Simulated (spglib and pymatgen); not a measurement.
# Eu$_{2}$H$_{3}$Br in P-3m1

Space group P-3m1 (No. 164); a = b = 4.069 Å, c = 7.093 Å, α = β = 90.00°, γ = 120.00°

| atom | site | symmetry | x | y | z |
|---|---|---|---|---|---|
| Eu | 2d | 3m. | 0.3333 | 0.6667 | 0.3098 |
| H | 2d | 3m. | 0.6667 | 0.3333 | 0.3529 |
| H | 1b | -3m. | 0.0000 | 0.0000 | 0.5000 |
| Br | 1a | -3m. | 0.0000 | 0.0000 | 0.0000 |

Q: How many optical modes are there at Γ, of which symmetry, and which show in IR and Raman spectra?

A: Point group -3m, 6 atoms in the primitive cell, 18 modes. Γ = 2A1g + 2Eg + 4A2u + 4Eu. Acoustic: A2u + Eu. IR active: 3A2u + 3Eu. Raman active: 2A1g + 2Eg. Silent: none. (Labels as in phonopy's character tables, standard setting.)

Structure: Materials Project mp-1018691, relaxed with DFT. (spglib and pymatgen; tolerance 0.01 Å.)
